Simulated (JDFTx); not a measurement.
An input for JDFTx (a modified build) (YGa(010), CANDLE, water, 1 M NaCl; bohr, hartree) and the course of its log:

```
lattice \
  7.6808485253 0.0000000000 0.0000000000 \
  0.0000000000 8.1877297637 0.0000000000 \
  0.0000000000 0.0000000000 46.1093174409
coords-type Lattice
ion Ga 0.7500000000 0.0000000000 -0.1466810638 0
ion Ga 0.2500000000 0.0000000000 -0.0781539890 0
ion Ga 0.7500000000 0.5000000000 0.0781539890 0
ion Ga 0.2500000000 0.5000000000 0.1466810638 0
ion Y 0.2500000000 0.5000000000 -0.1701478758 0
ion Y 0.7500000000 0.5000000000 -0.0493264790 0
ion Y 0.2500000000 0.0000000000 0.0493264790 0
ion Y 0.7500000000 0.0000000000 0.1701478758 0
ion-species pseudo/ga_pbe_v1.4.upf
ion-species pseudo/y_pbe_v1.4.upf
elec-cutoff 20 100
elec-ex-corr gga-PBE
coulomb-interaction Slab 001
coulomb-truncation-embed 0 0 0
kpoint-folding 6 6 1
elec-smearing Fermi 0.01
elec-n-bands 76
target-mu -0.052919
electronic-scf nIterations 100 energyDiffThreshold 1e-07
fluid LinearPCM
pcm-variant CANDLE
fluid-solvent H2O
fluid-cation Na+ 1
fluid-anion Cl- 1
fluid-minimize nIterations 400 knormThreshold 1e-12
wavefunction read f0.wfns
elec-initial-eigenvals f0.eigenvals
elec-initial-fillings read f0.fillings
fluid-initial-state f0.fluidState
dump-name f0_u0.$VAR
dump End State Ecomponents EigStats BandEigs Forces ElecDensity IonicPositions Fillings Kpoints Dtot FluidDebug BoundCharge FluidDensity
```

```
[one cycle in 5 is shown, and the last three; fluid-solver lines are left out]
	FillingsUpdate:  mu: -0.052919000  nElectrons: 123.670022
SCF: Cycle:  0   G: -967.983872478139574   dG: +1.729e+00   |Residual|: 1.121e-01   |deigs|: 9.809e-07
	FillingsUpdate:  mu: -0.052919000  nElectrons: 127.909941
SCF: Cycle:  5   G: -962.810408684102981   dG: +5.618e+00   |Residual|: 2.625e-01   |deigs|: 2.704e-02
	FillingsUpdate:  mu: -0.052919000  nElectrons: 124.499671
SCF: Cycle: 10   G: -967.340714866536132   dG: -5.610e-01   |Residual|: 1.492e-01   |deigs|: 3.444e-03
	FillingsUpdate:  mu: -0.052919000  nElectrons: 123.985061
SCF: Cycle: 15   G: -968.035489148748752   dG: +2.063e-01   |Residual|: 1.357e-01   |deigs|: 1.502e-03
	FillingsUpdate:  mu: -0.052919000  nElectrons: 123.087238
SCF: Cycle: 20   G: -968.752486562464924   dG: -1.769e-01   |Residual|: 1.014e-01   |deigs|: 1.771e-03
	FillingsUpdate:  mu: -0.052919000  nElectrons: 121.761686
SCF: Cycle: 25   G: -969.478513161879391   dG: -3.642e-01   |Residual|: 6.207e-02   |deigs|: 5.040e-03
	FillingsUpdate:  mu: -0.052919000  nElectrons: 123.207043
SCF: Cycle: 30   G: -968.312941087872787   dG: +1.118e+00   |Residual|: 1.062e-01   |deigs|: 1.163e-02
	FillingsUpdate:  mu: -0.052919000  nElectrons: 121.453848
SCF: Cycle: 35   G: -969.524971725871865   dG: +1.517e-01   |Residual|: 4.897e-02   |deigs|: 4.728e-03
	FillingsUpdate:  mu: -0.052919000  nElectrons: 122.157266
SCF: Cycle: 40   G: -969.124725455516000   dG: +1.557e-01   |Residual|: 7.163e-02   |deigs|: 1.775e-03
	FillingsUpdate:  mu: -0.052919000  nElectrons: 122.145419
SCF: Cycle: 45   G: -969.111480188970063   dG: +5.447e-02   |Residual|: 7.035e-02   |deigs|: 6.936e-04
	FillingsUpdate:  mu: -0.052919000  nElectrons: 122.839906
SCF: Cycle: 50   G: -968.595074932547504   dG: -5.095e-02   |Residual|: 9.506e-02   |deigs|: 1.198e-03
	FillingsUpdate:  mu: -0.052919000  nElectrons: 122.536373
SCF: Cycle: 55   G: -968.819314138764412   dG: -8.242e-02   |Residual|: 8.607e-02   |deigs|: 9.490e-04
	FillingsUpdate:  mu: -0.052919000  nElectrons: 121.510168
SCF: Cycle: 60   G: -969.321614987074554   dG: -3.362e-01   |Residual|: 6.269e-02   |deigs|: 4.815e-03
	FillingsUpdate:  mu: -0.052919000  nElectrons: 130.902708
SCF: Cycle: 65   G: -955.947880142294707   dG: +1.870e+00   |Residual|: 3.113e-01   |deigs|: 4.201e-03
	FillingsUpdate:  mu: -0.052919000  nElectrons: 120.727351
SCF: Cycle: 70   G: -969.531797776521898   dG: -1.288e+00   |Residual|: 5.906e-02   |deigs|: 1.560e-02
	FillingsUpdate:  mu: -0.052919000  nElectrons: 116.391937
SCF: Cycle: 75   G: -967.423577816069269   dG: +1.642e+00   |Residual|: 1.027e-01   |deigs|: 8.545e-03
	FillingsUpdate:  mu: -0.052919000  nElectrons: 127.053305
SCF: Cycle: 80   G: -963.875192049451357   dG: +5.409e+00   |Residual|: 2.148e-01   |deigs|: 5.377e-02
	FillingsUpdate:  mu: -0.052919000  nElectrons: 123.120757
SCF: Cycle: 85   G: -967.997253593070809   dG: +4.881e-01   |Residual|: 1.193e-01   |deigs|: 4.454e-03
	FillingsUpdate:  mu: -0.052919000  nElectrons: 120.773051
SCF: Cycle: 90   G: -969.553714285513024   dG: +1.065e-01   |Residual|: 5.258e-02   |deigs|: 5.352e-03
	FillingsUpdate:  mu: -0.052919000  nElectrons: 120.213681
SCF: Cycle: 95   G: -969.645993096897428   dG: -1.338e-01   |Residual|: 4.107e-02   |deigs|: 5.116e-03
	FillingsUpdate:  mu: -0.052919000  nElectrons: 119.237590
SCF: Cycle: 97   G: -969.656371501468584   dG: +2.552e-02   |Residual|: 3.869e-02   |deigs|: 1.728e-03
	FillingsUpdate:  mu: -0.052919000  nElectrons: 120.146353
SCF: Cycle: 98   G: -969.624246630258881   dG: +3.212e-02   |Residual|: 4.605e-02   |deigs|: 5.602e-03
	FillingsUpdate:  mu: -0.052919000  nElectrons: 120.258530
SCF: Cycle: 99   G: -969.604138508784558   dG: +2.011e-02   |Residual|: 5.088e-02   |deigs|: 1.221e-03
SCF: None of the convergence criteria satisfied after 100 iterations.
IonicMinimize: Iter:   0  G: -969.604138508784558  |grad|_K:  0.000e+00
IonicMinimize: Converged (|grad|_K<1.000000e-04).
```

This run gave no converged result. The electronic loop ended without meeting its threshold, so the last energy, electron count and forces aren't results.
